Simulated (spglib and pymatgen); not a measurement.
Simulated powder pattern, Fe Kα, λ = 1.93735 Å (kinematic, ideal powder, no thermal factors, no anomalous dispersion; the 14 strongest lines at most, above 1 %, up to 2θ = 90°):

```
2θ (°)  I/Imax (%)
------  ----------
23.83           18
33.95           23
38.45           18
38.75          100
39.68           65
40.51           20
41.14           21
46.00           16
48.78           62
53.20           24
63.97           56
71.46           40
73.13           29
84.38           16
```

Q: To which candidate does the pattern belong?
A) BaRhO3, P6₃/mmc (No. 194), a = b = 5.7715 Å, c = 9.6542 Å, α = β = 90.00°, γ = 120.00°
B) TiGeRh, Ima2 (No. 46), a = 7.1378 Å, b = 11.3767 Å, c = 6.6220 Å, α = β = γ = 90.00°
C) Nd2Ge5Rh3, C2/c (No. 15), a = 11.7409 Å, b = 12.1650 Å, c = 6.0484 Å, α = γ = 90.00°, β = 119.99°
D) Ba3(Ge4Rh)4, I4/mmm (No. 139), a = b = 6.6350 Å, c = 22.3862 Å, α = β = γ = 90.00°

A: D, Ba3(Ge4Rh)4, I4/mmm (No. 139), a = b = 6.6350 Å, c = 22.3862 Å, α = β = γ = 90.00°

Other candidates: TiGeRh, DFT-relaxed, Materials Project mp-1208205; BaRhO3, DFT-relaxed, Materials Project mp-7685; Nd2Ge5Rh3, DFT-relaxed, Materials Project mp-1189581.

Structure: Materials Project mp-1192163, relaxed with DFT. Analysis: spglib and pymatgen, 0.01 Å.
